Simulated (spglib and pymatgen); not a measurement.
# Sr(AsO$_{3}$)$_{2}$ structure problem

Space group P-31m (No. 162); a = 4.8785 Å, b = 4.8785 Å, c = 5.4511 Å, α = 90.00°, β = 90.00°, γ = 120.00°

| atom | site | symmetry | x | y | z |
|---|---|---|---|---|---|
| Sr | 1a | -3.m | 0.0000 | 0.0000 | 0.0000 |
| As | 2d | 3.2 | 0.3333 | 0.6667 | 0.5000 |
| O | 6k | ..m | 0.3835 | 0.3835 | 0.6906 |

Problem. Compute the powder pattern for Cu Kα radiation (λ = 1.54184 Å).

Solution. Simulated powder pattern, Cu Kα, λ = 1.54184 Å (kinematic, ideal powder, no thermal factors, no anomalous dispersion; the 30 strongest lines at most, above 1 %, up to 2θ = 90°):

```csv
2θ (°),d (Å),I/Imax (%),hkl
16.26,5.451,22,(0001)
26.70,3.339,100,(1 0 -1 1)
32.86,2.726,9.3,(0002)
36.85,2.439,28,(1 1 -2 0)
40.52,2.226,8.0,(1 1 -2 1)+(2 -1 -1 1)
42.81,2.112,1.1,(2 0 -2 0)
46.08,1.970,18,(2 0 -2 1)
50.19,1.818,45,(1 1 -2 2)+(2 -1 -1 2)
55.01,1.669,10,(1 0 -1 3)
60.41,1.532,19,(2 1 -3 1)+(3 -1 -2 1)
63.88,1.457,2.9,(2 -1 -1 3)+(1 1 -2 3)
66.38,1.408,11,(3 0 -3 0)
68.06,1.378,8.6,(2 0 -2 3)
68.86,1.364,1.7,(3 0 -3 1)
68.90,1.363,2.3,(0004)
76.07,1.251,7.1,(3 0 -3 2)
78.41,1.220,3.9,(2 2 -4 0)
79.99,1.199,8.0,(3 -1 -2 3)+(2 1 -3 3)
80.78,1.190,8.7,(2 -1 -1 4)+(1 1 -2 4)
84.59,1.146,8.3,(4 -1 -3 1)+(3 1 -4 1)
87.66,1.113,7.9,(4 -2 -2 2)+(2 2 -4 2)
```

Coordinates from mp-754118 of the Materials Project (computed, not measured). Analysis: spglib and pymatgen, 0.01 Å.
